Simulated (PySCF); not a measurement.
Gas-phase reaction: HPO3 + H2 → PH3 + 3 O

Method: PySCF energies (xtb for GFN2) plus ideal-gas RRHO corrections (1 bar). † marks an energy on the PBE0/def2-TZVP geometry and frequencies; other levels use their own. MP2 freezes the core. Open shells (unrestricted): O (multiplicity 3, electronic degeneracy 9); the rest are closed-shell singlets. GFN2 has no spin-polarisation term. Spin-orbit splitting is ignored; it lowers the true energy and changes the entropy of O. B3LYP is the form with VWN-RPA correlation. HPO3: computed as isolated molecules; such fragments, hydroxides, amides, oligomers or adducts are transient or little studied in the gas. MP2 isn't extrapolated to the basis-set limit; its ΔH°(298 K) is 1313.2 kJ in def2-SVP and 1516.9 kJ in def2-TZVPP. The harmonic model lacks anharmonicity and excited electronic states, which grow with temperature; levels with a mode under 35 cm⁻¹ are left out. Internal rotation in HPO3 is treated as a harmonic vibration of one conformer, which makes the entropy rough.

| level | ΔE electronic, kJ | ΔH°(298 K), kJ | ΔS°(298 K), J/K | ΔG°(1200 K), kJ |
|---|---|---|---|---|
| B3LYP/def2-TZVP† | 1421 | 1402 | 286 | 1056 |
| BLYP/def2-TZVP† | 1477 | 1459 | 286 | 1113 |
| GFN2-xTB | 2463 | 2453 | 281 | 2115 |
| HF/def2-TZVP† | 778 | 759 | 286 | 413 |
| MP2/def2-SVP† | 1331 | 1313 | 286 | 967 |
| MP2/def2-TZVPP† | 1535 | 1517 | 286 | 1171 |
| PBE/def2-SVP | 1451 | 1435 | 282 | 1094 |
| PBE0/def2-SVP† | 1314 | 1296 | 286 | 950 |
| LDA/def2-TZVP† | 1811 | 1793 | 286 | 1447 |
ΔH° is lowest at HF/def2-TZVP† and highest at GFN2-xTB. No reference value is set beside these.
